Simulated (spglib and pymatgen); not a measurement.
```
CELL_PARAMETERS angstrom
     10.37241     0.00000     0.00000
      0.00000     4.93262     0.00000
      0.00000     0.00000    20.10093
ATOMIC_POSITIONS crystal
  Rb 0.41966 0.75000 0.21195
  Rb 0.58034 0.25000 0.78805
  Rb 0.08034 0.25000 0.71195
  Rb 0.91966 0.75000 0.28805
  Rb 0.74424 0.75000 0.54219
  Rb 0.25576 0.25000 0.45781
  Rb 0.75576 0.25000 0.04219
  Rb 0.24424 0.75000 0.95781
  Ag 0.86255 0.75000 0.86376
  Ag 0.13745 0.25000 0.13624
  Ag 0.63745 0.25000 0.36376
  Ag 0.36255 0.75000 0.63624
  I  0.81436 0.75000 0.72342
  I  0.18564 0.25000 0.27658
  I  0.68564 0.25000 0.22342
  I  0.31436 0.75000 0.77658
  I  0.62008 0.75000 0.92930
  I  0.37992 0.25000 0.07070
  I  0.87992 0.25000 0.42930
  I  0.12008 0.75000 0.57070
  I  0.50503 0.75000 0.39735
  I  0.49497 0.25000 0.60265
  I  0.99497 0.25000 0.89735
  I  0.00503 0.75000 0.10265
```

Question: Compute the reciprocal basis b1, b2, b3 (a_i·b_j = 2π δ_ij).

Answer: rows in 1/Å:
```
0.6058  0.0000  0.0000
0.0000  1.2738  0.0000
0.0000  0.0000  0.3126
```

Zone volume 0.2412 Å⁻³.

Question: How many irreducible k-points remain of a Γ-centred 3×5×2 mesh, with time reversal?

Answer: 12 of 30.

Coordinates from mp-23399 of the Materials Project (computed, not measured). Worked out with spglib and pymatgen to 0.01 Å.
